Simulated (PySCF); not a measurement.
All values below come from PBE-D3(BJ)/def2-TZVP // CAM-B3LYP-D3(BJ)/def2-TZVP in PySCF 2.14.0. Isolated molecules, 0 K electronic values unless said otherwise. One relaxed conformer stands for a flexible species; it need not be the lowest. Delta-SCF ions had no search for a lower state. Excitations are Tamm–Dancoff values on a coarser integration grid. The basis has no diffuse functions, so Rydberg states are missing or too high.

Reference species (SMILES): `B(BC)=B` (neutral, multiplicity 1).

| Item | Value |
|---|---|
| LUMO | -4.91 eV |
| vertical ionisation energy (Delta-SCF) | 8.14 eV |
| S1–T1 gap (TDA) | -1.52 eV |

Changed species: `BB1BC1`.

Q: What does the change do to the LUMO, vertical ionisation energy (Delta-SCF) and S1–T1 gap (TDA)?

A: the LUMO rises by 2.01 eV, to -2.90 eV; the vertical ionisation energy (Delta-SCF) rises by 1.31 eV, to 9.45 eV; the S1–T1 gap (TDA) rises by 2.43 eV, to 0.91 eV.
